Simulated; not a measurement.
# Zn3SbN3 (Cm): the dielectric response by several routes

How strongly does Zn3SbN3 (Cm) screen? Routes: perturbation theory, a sum over states and the RPA step of G0W0.

Program: an electronic-structure code. Level of theory: linear response on PBE, plane waves, PAW. Results are calculated unless marked as measured.

**1. The starting structure**

Symmetry: Cm, No. 8, monoclinic system. The conventional cell has a = 6.788 Å, b = 6.566 Å, c = 5.577 Å, α = 90.00°, β = 125.21°, γ = 90.00°. Nearest to Zn lie 3 N at 1.95 to 1.96 Å. Zn has 3 N at 1.97 to 2.00 Å nearest. Nearest to Sb lie 3 N at 2.04 to 2.06 Å. N has 3 Zn at 1.96 to 2.00 Å and 1 Sb at 2.06 Å nearest. N has 3 Zn at 1.95 to 1.97 Å and 1 Sb at 2.04 Å nearest. Farther neighbours and most contacts between anions are not listed.

The cell and positions are those that the Materials Project relaxed with its own functionals (PBE, PBE+U or r2SCAN), kept fixed. Spin-orbit coupling is left out unless a step names it.

**2. Response to a homogeneous field**

The response to a uniform field gives ε∞, a yardstick for the screening that GW builds on its mesh.

This step: dielectric response by perturbation theory, PBE, plane waves, PAW; PAW set soft_1.

The input, input.yaml:

```yaml
crystal:
  lattice:
    - [3.3938895471, -3.283248115, 0.0]
    - [3.3938895471, 3.283248115, 0.0]
    - [-3.2155964401, 0.0, 4.5561292986]
  atoms:
    - { symbol: Zn, position: [0.64265811, 0.64265811, 0.11808447] }
    - { symbol: Zn, position: [0.75601403, 0.31486041, 0.51982585] }
    - { symbol: Zn, position: [0.31486041, 0.75601403, 0.51982585] }
    - { symbol: Sb, position: [0.06050886, 0.06050886, 0.00241463] }
    - { symbol: "N", position: [0.41103526, 0.94206134, 0.29988336] }
    - { symbol: "N", position: [0.94206134, 0.41103526, 0.29988336] }
    - { symbol: "N", position: [0.698722, 0.698722, 0.81219049] }
kpoints:
  mp_grid: { grid: [6, 6, 6] }
hamiltonian:
  xc: pbe
  pseudopotentials: { kind: paw, paw: { folder: soft_1 } }
scf:
  occupations: { method: fixed }
dielectric: {}
```

Started as:

```sh
$ dft run input.yaml --threads 2 --pin off --max-ram 92160MiB --backend cuda --events-out ev --progress --plain --runs-dir out --devices 1 --max-vram 13GiB
```

Numbers of over 12 decimals in the logs are rounded to 6 here.

Output:

```text
GPUs: using 1 of 1 available (devices: 1).
Engine: dft, x86_64-unknown-linux-gnu
Pseudopotentials: kind: paw
Pseudopotential: Zn, paw, valence charge 12, recommended cutoff 420 eV (normal), soft_1/Zn.paw
Pseudopotential: Sb, paw, valence charge 15, recommended cutoff 420 eV (normal), soft_1/Sb.paw
Pseudopotential: N, paw, valence charge 5, recommended cutoff 420 eV (normal), soft_1/N.paw
Functional definition: PBE
  parameter kappa = 0.804
  parameter beta = 0.066725
  exchange = pbe_x(kappa = kappa, mu = beta*pi^2/3)
  correlation = pbe_c(beta = beta)
device memory: the entry about to start is reckoned to put 1.6 GiB on a device that reports 41.9 GiB free (of which the cap on the GPU budget leaves the run 13.0 GiB)
GPU FFT provider: cuFFT
GPU libraries: cuBLAS 13.8.2, cuFFT 12.4.0, cuSOLVER 12.3.4
Crystal: 7 atoms, lattice volume = 101.538 Å³
Basis set: ecut = 420 eV, 1987 PW (Γ), exchange–correlation on 64×64×80 points (8 copies of the dense FFT grid, shifted against one another)
Bands: 40, of which v1, the nominal top of the filled ones, is band 33 counted from 1 (32 counted from 0)
Symmetry: 2 space group operations
k-points: 112 of 216 (irreducible under 1 space group operation, time reversal used)
Non-local potential: Zn, projectors of the file, l = 0: 2, l = 1: 2, l = 2: 3, l = 3: 1
Non-local potential: Sb, projectors of the file, l = 0: 2, l = 1: 2, l = 2: 2, l = 3: 1
Non-local potential: N, projectors of the file, l = 0: 2, l = 1: 2, l = 2: 1
PAW form: soft (Blöchl's): semilocal exchange-correlation on the pseudo side does not see the compensation charge
PAW one-centre angular grid: Zn, 590 points (default); XC on 64 Gauss nodes
PAW one-centre angular grid: Sb, 590 points (default); XC on 64 Gauss nodes
PAW one-centre angular grid: N, 110 points (default); XC on 64 Gauss nodes
Initial density: superposition of atomic densities (chi_scale 0.1, normalization cell, long waves kept (reshape's long-wave potential 0.03 eV rms))
Initial wavefunctions: pseudopotential atomic-orbital guess
GPU buffer pool allocated for 40960 grid points (all kernels)
GPU transforms: local potential and band sums: pruned to the plane-wave sphere, on 32×32×40
Functional: x = pbe(κ = 0.804, μ = 0.219515), c = pbe(β = 0.066725)
SCF iter   1: F=—  HF=-17594.624194 eV  |F-HF|=—  |Δ(HF+E_count)|=         —  Δρ=7.68e-2  dr2=7.41e0  ethr=3.10e-3  ⟨swp⟩=4.8  Hψ=17463  notcnv=0  defer=543
preconditioner: auto → Resta (q_TF=auto, 2.539 Å⁻¹)  ε∞=5.2  [insulator: Δε(μ)=2.083 eV  Ē_g=14.526 eV  n_scr=30 (ndim 8)  ℏωp=29.9 eV  f_vac=0.006  ε∞_Penn≈5.2]
SCF iter   2: F=—  HF=-17592.878455 eV  |F-HF|=—  |Δ(HF+E_count)|=    1.75e0  Δρ=2.91e-2  dr2=5.28e-1  ethr=3.10e-3  ⟨swp⟩=3.0  Hψ=9224  notcnv=0  defer=554
SCF iter   3: F=—  HF=-17592.784378 eV  |F-HF|=—  |Δ(HF+E_count)|=   9.41e-2  Δρ=1.55e-2  dr2=1.94e-1  ethr=8.00e-4  ⟨swp⟩=3.0  Hψ=7363  notcnv=0  defer=554
SCF iter   4: F=—  HF=-17592.778851 eV  |F-HF|=—  |Δ(HF+E_count)|=   5.53e-3  Δρ=9.07e-3  dr2=4.50e-2  ethr=2.93e-4  ⟨swp⟩=2.0  Hψ=7143  notcnv=0  defer=555
SCF iter   5: F=—  HF=-17592.767188 eV  |F-HF|=—  |Δ(HF+E_count)|=   1.17e-2  Δρ=2.01e-3  dr2=3.26e-3  ethr=6.82e-5  ⟨swp⟩=2.0  Hψ=8307  notcnv=0  defer=548
SCF iter   6: F=—  HF=-17592.768774 eV  |F-HF|=—  |Δ(HF+E_count)|=   1.59e-3  Δρ=4.14e-4  dr2=1.89e-4  ethr=4.94e-6  ⟨swp⟩=2.0  Hψ=7488  notcnv=0  defer=559
SCF iter   7: F=—  HF=-17592.769023 eV  |F-HF|=—  |Δ(HF+E_count)|=   2.49e-4  Δρ=2.66e-4  dr2=7.14e-5  ethr=2.87e-7  ⟨swp⟩=2.0  Hψ=7998  notcnv=0  defer=555
SCF iter   8: F=—  HF=-17592.768913 eV  |F-HF|=—  |Δ(HF+E_count)|=   1.10e-4  Δρ=2.15e-4  dr2=4.31e-5  ethr=1.08e-7  ⟨swp⟩=2.0  Hψ=7363  notcnv=0  defer=283
SCF iter   9: F=—  HF=-17592.768905 eV  |F-HF|=—  |Δ(HF+E_count)|=   8.70e-6  Δρ=4.26e-5  dr2=1.47e-6  ethr=6.53e-8  ⟨swp⟩=2.0  Hψ=6938  notcnv=0  defer=254
SCF iter  10: F=—  HF=-17592.769138 eV  |F-HF|=—  |Δ(HF+E_count)|=   2.33e-4  Δρ=2.85e-5  dr2=6.63e-7  ethr=2.23e-9  ⟨swp⟩=2.0  Hψ=7928  notcnv=0  defer=254
SCF iter  11: F=—  HF=-17592.769138 eV  |F-HF|=—  |Δ(HF+E_count)|=   2.03e-7  Δρ=1.70e-5  dr2=2.55e-7  ethr=1.00e-9  ⟨swp⟩=2.0  Hψ=7024  notcnv=0  defer=254
SCF iter  12: F=—  HF=-17592.769138 eV  |F-HF|=—  |Δ(HF+E_count)|=   9.38e-9  Δρ=4.56e-6  dr2=1.96e-8  ethr=3.86e-10  ⟨swp⟩=2.0  Hψ=7024  notcnv=0  defer=254
SCF iter  13: F=—  HF=-17592.769138 eV  |F-HF|=—  |Δ(HF+E_count)|=   1.56e-8  Δρ=2.19e-6  dr2=4.29e-9  ethr=2.98e-11  ⟨swp⟩=2.0  Hψ=7294  notcnv=0  defer=254
SCF iter  14: F=—  HF=-17592.769138 eV  |F-HF|=—  |Δ(HF+E_count)|=  1.13e-10  Δρ=7.84e-7  dr2=4.82e-10  ethr=6.50e-12  ⟨swp⟩=2.1  Hψ=7193  notcnv=0  defer=254
SCF iter  15: F=-17592.769138 eV  HF=-17592.769138 eV  |F-HF|=6.18e-11  |Δ(HF+E_count)|=  1.38e-10  Δρ=2.61e-7  dr2=5.74e-11  ethr=1.00e-12  ⟨swp⟩=10.6  Hψ=18832  notcnv=0
SCF 1 converged in 15 iterations: F = -17592.769138 eV  dr2 = 5.74e-11
  greatest PAW one-centre occupation: 0.996 electrons in one spin orbital (limit 2), on the Sb atom at site 3 (counted from 0), in its partial waves of l = 2
the response reads at least the filled bands of the reference SCF and the lowest empty band at each k-point, and that SCF's band table does not vouch for those bands. The notice of the band table in this run's record says why
device memory: the entry about to start is reckoned to put 0.5 GiB on a device that reports 45.7 GiB free (of which the cap on the GPU budget leaves the run 12.9 GiB)
NSCF: frozen V_eff on 1 k-points
device memory: the entry about to start is reckoned to put 0.5 GiB on a device that reports 45.7 GiB free (of which the cap on the GPU budget leaves the run 12.9 GiB)
NSCF: frozen V_eff on 1 k-points
device memory: the entry about to start is reckoned to put 0.5 GiB on a device that reports 45.1 GiB free (of which the cap on the GPU budget leaves the run 12.9 GiB)
NSCF: frozen V_eff on 1 k-points
device memory: the entry about to start is reckoned to put 0.5 GiB on a device that reports 45.1 GiB free (of which the cap on the GPU budget leaves the run 12.9 GiB)
NSCF: frozen V_eff on 1 k-points
device memory: the entry about to start is reckoned to put 0.1 GiB (of the 0.3 GiB reckoned in all, the device holds 0.2 GiB already) on a device that reports 45.1 GiB free (of which the cap on the GPU budget leaves the run 12.9 GiB)
device memory: the entry about to start is reckoned to put 2.2 GiB (of the 2.4 GiB reckoned in all, the device holds 0.2 GiB already) on a device that reports 45.1 GiB free (of which the cap on the GPU budget leaves the run 12.9 GiB)
DFPT response loops at Γ: preconditioner auto → Resta (q_TF=auto, 2.539 Å⁻¹)  ε∞=6.4 (no band partly filled); β = 1.00, the filter's whole step (`scf.mixing.beta` (0.50) is not read by the response loops at its default; to damp them type it under 1.00, their step now; it binds the ground state too); Broyden in place of MSR1
── the response to a field inside a basis, on 6×6×6 k-points: an SCF that follows is theirs, and a resumed run solves both again ──
device memory: the entry about to start is reckoned to put 0.4 GiB on a device that reports 49.0 GiB free (of which the cap on the GPU budget leaves the run 12.9 GiB)
GPU FFT provider: cuFFT
GPU libraries: cuBLAS 13.8.2, cuFFT 12.4.0, cuSOLVER 12.3.4
Bands: 34, of which v1, the nominal top of the filled ones, is band 33 counted from 1 (32 counted from 0)
k-points: 63 of 216 (time reversal used)
Initial density: handed on by an earlier stage of this run
Initial wavefunctions: pseudopotential atomic-orbital guess (no wavefunctions were taken with the density)
GPU buffer pool allocated for 40960 grid points (all kernels)
GPU transforms: band sums: pruned to the plane-wave sphere, on 32×32×40
Eigensolver: Dense (63 Hₖ)
SCF iter   1: F=—  HF=-17592.696072 eV  |F-HF|=—  |Δ(HF+E_count)|=         —  Δρ=2.78e-4  dr2=1.76e-5  ethr=1.00e-1
preconditioner: auto → Resta (q_TF=auto, 2.539 Å⁻¹)  ε∞=7.6  [insulator: Δε(μ)=1.639 eV  Ē_g=11.665 eV  n_scr=30 (ndim 8)  ℏωp=29.9 eV  f_vac=0.024  ε∞_Penn≈7.6]
SCF iter   2: F=—  HF=-17592.696096 eV  |F-HF|=—  |Δ(HF+E_count)|=   2.38e-5  Δρ=1.67e-4  dr2=9.63e-6  ethr=2.66e-8
SCF iter   3: F=—  HF=-17592.696104 eV  |F-HF|=—  |Δ(HF+E_count)|=   8.75e-6  Δρ=6.72e-5  dr2=1.32e-6  ethr=1.46e-8
SCF iter   4: F=-17592.696106 eV  HF=-17592.696106 eV  |F-HF|=4.66e-8  |Δ(HF+E_count)|=   1.76e-6  Δρ=1.05e-5  dr2=6.75e-8  ethr=2.01e-9
SCF 1 converged in 4 iterations: F = -17592.696106 eV  dr2 = 6.75e-8
device memory: the entry about to start is reckoned to put 0.1 GiB (of the 0.2 GiB reckoned in all, the device holds 0.1 GiB already) on a device that reports 42.4 GiB free (of which the cap on the GPU budget leaves the run 12.7 GiB)
device memory: the entry about to start is reckoned to put 1.9 GiB on a device that reports 42.4 GiB free (of which the cap on the GPU budget leaves the run 12.7 GiB)
DFPT response loops at Γ: preconditioner auto → Resta (q_TF=auto, 2.539 Å⁻¹)  ε∞=6.1 (no band partly filled); β = 1.00, the filter's whole step (`scf.mixing.beta` (0.50) is not read by the response loops at its default; to damp them type it under 1.00, their step now; it binds the ground state too); Broyden in place of MSR1
SCF converged after 15 iterations
Free energy (F): -17592.769138 eV
Harris-Foulkes:  -17592.769138 eV  (|F-HF|=6.18e-11)
Internal energy: -17592.769138 eV  (E = F + TS)
E sigma→0 (E₀):  -17592.769138 eV
Fermi energy:    8.498263 eV
--- Per-component energies (eV) ---
  E_band       = -45.615844
  E_kinetic    = 987.509499
  E_local      = -8043.358197  (includes V_loc(G=0)·N_el)
  E_nonlocal   = 2958.264123
  E_hartree    = 3098.805405
  E_xc         = -510.365764
  E_vxc        = -467.214049  (∫ρ·V_xc dr)
  E_paw        = -10621.597460  (= ΣΔE_a)
  E_vpaw       = -1678.430237  (= ΣTr[D̂ρ^β])
  E_aug_tail   = 0.002015  (compensation charges beyond the density's cutoff)
  E_ewald      = -5462.028759
  E_smearing   = -0.000000  (= −TS)
  E_closure    = 0.000000  (closes the sum)
  Σ components = -17592.769138   (vs F -17592.769138, Δ=0.00e0)
--- Band table (eV; the first three rows and the last of 112) ---
  k-point 0: bands = [... 29 lower, 5.9502, 7.2888, 7.6404, 7.9770, 10.8624, 11.8000, 12.5907, 12.9970, ... 3 higher]
  k-point 1: bands = [... 29 lower, 6.2224, 7.3585, 7.6395, 8.1707, 10.2846, 12.1852, 12.2636, 12.9919, ... 3 higher]
  k-point 2: bands = [... 29 lower, 6.7059, 7.2932, 7.5506, 8.4261, 9.9590, 11.5733, 12.0199, 13.2719, ... 3 higher]
  k-point 111: bands = [... 29 lower, 7.2658, 7.4229, 7.9656, 8.4078, 11.7636, 12.5636, 13.1681, 13.3224, ... 3 higher]
--- Dielectric response (ions clamped): 3 representative field directions + reference, inside a basis on a mesh of 216 k-points (Σ response iterations 24) ---
  ε∞ (high-frequency dielectric tensor):
        7.602562     0.000000    -0.457726
        0.000000     8.259029     0.000000
       -0.457726     0.000000     8.119612
  Born effective charges Z* (e; rows j = field, columns β = displacement):
    site 0:
         1.53035   -0.00000   -0.67912
         0.00000    2.51155    0.00000
        -0.50920   -0.00000    1.26416
    site 1:
         2.11366    0.25366   -0.01199
         0.00572    1.63705    0.26953
        -0.08872    0.26574    2.22719
    site 2:
         2.11366   -0.25366   -0.01199
        -0.00572    1.63705   -0.26953
        -0.08872   -0.26574    2.22719
    site 3:
         1.92990    0.00000    0.62223
         0.00000    2.40048    0.00000
         0.57710    0.00000    2.21160
    site 4:
        -2.41504    0.20320    0.06495
        -0.29660   -2.84335    0.88796
         0.26858    0.53300   -2.65144
    site 5:
        -2.41504   -0.20320    0.06495
         0.29660   -2.84335   -0.88796
         0.26858   -0.53300   -2.65144
    site 6:
        -2.85748    0.00000   -0.04904
         0.00000   -2.49942    0.00000
        -0.42763    0.00000   -2.62725
  Z* charge neutrality: 8.334e-3 e pre-enforcement
  solved inside a basis spanned on kpoints, on 6×6×6 k-points, its susceptibility summed on 10×10×10: ε∞ is read to err by 2.7e-2, Z* by 2.0e-2 e (field_mesh: kpoints solves on kpoints); Z* is corrected for what the basis lacks
```

Run time: 88 s. Hardware: 1 × NVIDIA H100 80GB HBM3 (shared by 6 runs) with 2 threads of AMD EPYC 7R13 (Zen 3), shared host; peak memory 2.7 GiB.

Numbers from this step:

```yaml
stated_error_of_eps_infinity: 0.027
```

One over ε∞ averages 0.13, well under the quarter of exact exchange in PBE0, which by this rule of thumb may open the gap too far.

High-frequency dielectric tensor:

```
 7.60  0.00 -0.46
 0.00  8.26  0.00
-0.46  0.00  8.12
```

Born effective charge (e), principal values of the symmetric part by kind of site:

```
atom  atoms with these values    low  middle   high   mean
 Zn1                        1   0.79    2.01   2.51   1.77
 Zn2                        2   1.50    2.15   2.33   1.99
 Sb4                        1   1.45    2.40   2.69   2.18
  N5                        2  -3.48   -2.42  -2.01  -2.64
  N7                        1  -3.01   -2.50  -2.48  -2.66
```

In full for Zn1:

```
 1.53  0.00 -0.68
 0.00  2.51  0.00
-0.51  0.00  1.26
```

**3. Independent-particle spectrum**

The independent-particle spectrum shows where the oscillator strength lies, before excitons and local fields.

This step: independent-particle optics on PBE, plane waves, PAW; PAW set soft_1.

input.yaml: that of step 2 with these lines changed.

```diff
@@ -20,2 +20,4 @@
   occupations: { method: fixed }
-dielectric: {}
+  n_extra_bands: 69
+output:
+  optics: { e_range: [0, 25], de: 0.1, sigma: 0.2 }
```

Output:

```text
[...]
GPUs: using 1 of 1 available (devices: 1).
[...]
GPU FFT provider: cuFFT
GPU libraries: cuBLAS 13.8.2, cuFFT 12.4.0, cuSOLVER 12.3.4
Crystal: 7 atoms, lattice volume = 101.538 Å³
Basis set: ecut = 420 eV, 1987 PW (Γ)
Bands: 102, of which v1, the nominal top of the filled ones, is band 33 counted from 1 (32 counted from 0)
Symmetry: 2 space group operations
[...]
k-points: 68 of 216 (time reversal used)
[...]
GPU buffer pool allocated for 40960 grid points (all kernels)
[...]
SCF iter   1: F=—  HF=-17594.622762 eV  |F-HF|=—  |Δ(HF+E_count)|=         —  Δρ=7.69e-2  dr2=7.42e0  ethr=3.10e-3  ⟨swp⟩=4.0  Hψ=25543  notcnv=0  defer=4478
[...]
SCF iter  16: F=-17592.769128 eV  HF=-17592.769128 eV  |F-HF|=0.00e0  |Δ(HF+E_count)|=    0.00e0  Δρ=2.58e-8  dr2=8.04e-13  ethr=1.00e-12  ⟨swp⟩=2.0  Hψ=10216  notcnv=0
SCF 1 converged in 16 iterations: F = -17592.769128 eV  dr2 = 8.04e-13
[...]
Optics k sum: 0 of 68 k-points
Optics k sum: 4 of 68 k-points
[...]
Optics k sum: 68 of 68 k-points
[...]
SCF converged after 16 iterations
Free energy (F): -17592.769128 eV
[...]
Internal energy: -17592.769128 eV  (E = F + TS)
E sigma→0 (E₀):  -17592.769128 eV
Fermi energy:    8.498266 eV
[...]
--- Band table (eV; the first three rows and the last of 68) ---
  k-point 0: bands = [... 29 lower, 5.9502, 7.2888, 7.6404, 7.9770, 10.8624, 11.8000, 12.5907, 12.9971, ... 65 higher]
  k-point 1: bands = [... 29 lower, 6.2224, 7.3585, 7.6395, 8.1707, 10.2846, 12.1852, 12.2636, 12.9919, ... 65 higher]
  k-point 2: bands = [... 29 lower, 6.7059, 7.2932, 7.5506, 8.4261, 9.9590, 11.5733, 12.0199, 13.2719, ... 65 higher]
  k-point 67: bands = [... 29 lower, 7.2658, 7.4229, 7.9656, 8.4078, 11.7636, 12.5636, 13.1681, 13.3224, ... 65 higher]
```

The job ended after 61 s (1 × NVIDIA H100 80GB HBM3 (shared by 6 runs) with 2 threads; peak memory 2.7 GiB; 94 s of CPU time).

Numbers from this step:

* ε∞ without local fields (xx, yy, zz): 7.969, 8.681, 8.515
* electrons in the f-sum (xx, yy, zz): 37.63, 37.67, 37.65
* bands in the explicit sum (the static value is completed to all bands): 102

The sum gives ε∞ = 7.97, 8.68 and 8.52 without local fields.

Independent particles, no local fields, Gaussian width 0.2 eV. Table of ε₂ by photon energy; read off at these points:

```
photon energy (eV)      xx     yy      zz
               1.0  6.6e-5      0  1.0e-4
               2.0    2.10   2.35    2.54
               3.0    5.20   9.53    7.28
               3.2    6.37   10.5    10.2
               3.4    8.22   9.81    11.8
               4.0    8.72   8.02    7.51
               5.0    6.12   7.33    7.47
               6.0    5.73   4.69    5.52
               7.0    4.80   5.07    4.77
               8.0    4.32   3.92    4.56
               9.0    4.01   3.95    4.41
              10.0    3.71   3.56    2.84
              11.0    2.84   3.29    2.79
              12.0    2.48   2.52    2.75
              13.0    2.22   1.91    1.89
              14.0    1.37   1.19    1.36
              15.0   0.996   1.02   0.999
              16.0   0.716  0.813   0.801
              17.0   0.681  0.659   0.651
              18.0   0.579  0.580   0.558
              19.0   0.452  0.450   0.448
              20.0   0.445  0.462   0.429
              21.0   0.440  0.445   0.392
              22.0   0.384  0.373   0.361
              23.0   0.352  0.343   0.353
              24.0   0.371  0.363   0.371
              25.0   0.343  0.355   0.390
```

(Part 1 of 2 ends here.)

[Paths, hosts, dates, memory and timing lines, banners, echoed tables and standing remarks are left out of the program output.]

[Logs are printed without paths, hosts, clocks, repeated set-up lines and the standing remarks that a program may print on its own settings, such as how far it seeks lower states.]

[Runs of the session that timed out or met a known fault of the program may be left out.]

[Cells called generated may have been cut or substituted from an entry of the Crystallography Open Database or the Materials Project.]

[Hosts, paths, dates, database ids (printed as entryN), source tags and the programs' standing remarks are cut or masked in the printed files.]
